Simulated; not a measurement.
Unnamed-code run on Fe3Au (Fm-3m, 4 atoms in the cell): self-consistent single point.

Method of the run: PBE (plane waves, PAW; the unnamed code).

```
CELL_PARAMETERS angstrom
      0.00000     3.12064     3.12064
      3.12064     0.00000     3.12064
      3.12064     3.12064     0.00000
ATOMIC_POSITIONS crystal
  Au 0.00000 0.00000 0.00000
  Fe 0.50000 0.50000 0.50000
  Fe 0.25000 0.25000 0.25000
  Fe 0.75000 0.75000 0.75000
```
Moments meant for the start (each program seeds them in its own way; μB, in the order of the atoms Au Fe Fe Fe): 0.0 4.0 4.0 4.0.

Reference input (self-consistent single point, DFT, PBE, plane waves, default PAW files): basis.ecutwfc = 420 eV; kpoints.mp_grid.grid = 9 9 9; hamiltonian.xc = pbe; hamiltonian.pseudopotentials = {kind: paw} (the program's default PAW files); magnetization.spin_polarized = true; scf.occupations.method = fermi_dirac; scf.occupations.width = 0.1 eV. This run's input differs from it in these lines:

```diff
@@ -24,3 +24,3 @@
   occupations:
-    method: fermi_dirac
+    method: gaussian
     width: 0.1
```

Output (repeated stretches shortened):

```
SCF iter   1: F=—  HF=-26594.906221 eV  |F-HF|=—  |Δ(HF+E_count)|=         —  Δρ=2.06e-1 (↑1.01e-1 ↓2.06e-1)  dr2=7.98e1  dr2_m=4.39e0  M=8.385 μB ∫|m|=8.552 μB  β_m=0.30  ethr=3.10e-3  ⟨swp⟩=6.4  Hψ=11288  notcnv=0  defer=20
Mixer restart at iter 1: flushing history
all-band conjugate gradients solve this SCF's bands
preconditioner: auto → Kerker (q_TF=auto, 2.773 Å⁻¹)
   [... lines left out ...]
SCF iter  13: F=—  HF=-26589.692686 eV  |F-HF|=—  |Δ(HF+E_count)|=   3.47e-8  Δρ=2.61e-6 (↑2.08e-6 ↓2.61e-6)  dr2=6.12e-9  dr2_m=1.04e-9  M=8.552 μB ∫|m|=9.118 μB  β_m=0.91  ethr=4.10e-10  ⟨swp⟩=2.0  Hψ=4789  notcnv=0  defer=335
SCF iter  14: F=-26589.692686 eV  HF=-26589.692686 eV  |F-HF|=2.30e-8  |Δ(HF+E_count)|=   6.39e-9  Δρ=5.51e-6 (↑1.62e-6 ↓5.51e-6)  dr2=2.64e-8  dr2_m=2.96e-9  M=8.552 μB ∫|m|=9.118 μB  ethr=9.13e-12  ⟨swp⟩=7.5  Hψ=14841  notcnv=0
SCF 1 converged in 14 iterations: F = -26589.692686 eV  dr2 = 2.64e-8
Magnetization: 8.5525 μB (37.7762 up, 29.2238 down)
Absolute magnetization: 9.1190 μB (∫|ρ↑−ρ↓|, with the PAW one-centre terms)
Spin contamination: 0.2559 ħ² per cell (⟨S²⟩ above its minimum at these occupations)
Per-site moments (μB) at R_I (Å): [(0.12188208340047184, 1.1148043970836086), (2.7335555144352712, 1.1148043970836088), (2.957187576656036, 1.1148043970836088), (2.9571875766560365, 1.1148043970836086)]
Free energy (F): -26589.692686 eV
Internal energy: -26589.666225 eV  (E = F + TS)
E sigma→0 (E₀):  -26589.679456 eV
Entropy (-TS):   -0.026461 eV (-6.615 meV/atom)
Fermi energy:    15.991223 eV
--- Forces (eV/Å), atoms counted from 1 ---
  atom   1  Au    -0.00000000     0.00000000     0.00000000
   [... zero for the other atoms too ...]
--- Stress (GPa, compression-positive) ---
      -13.600758       0.000000      -0.000000
       -0.000000     -13.600758       0.000000
       -0.000000      -0.000000     -13.600758
  P = ⅓ Tr σ = -13.6008 GPa (-136.008 kbar)
  The stress holds the Pulay correction. Without it, at fixed plane waves, as pw.x and ABINIT print it: P = -13.6661 GPa
```

The run converged in 14 iterations. Against the reference run the free energy goes up by 16.9 meV/atom, the pressure moves little (-13.52 to -13.60 GPa) and the size of the net moment stays at 2.14 μB/atom.

The starting cell was generated: these elements placed on a structure prototype, without a prior relaxation; it need not be a known phase or ordering of this composition. Its lattice was rescaled by a random factor within 2.5 % of one. The magnetic order is the one reached from the typed start; others were not searched systematically. With a pressure of about -14 GPa the cell is away from its equilibrium volume at this level. The unnamed code's pressure includes its estimate of the finite-basis (Pulay) stress.

Keys are those of the unnamed code.
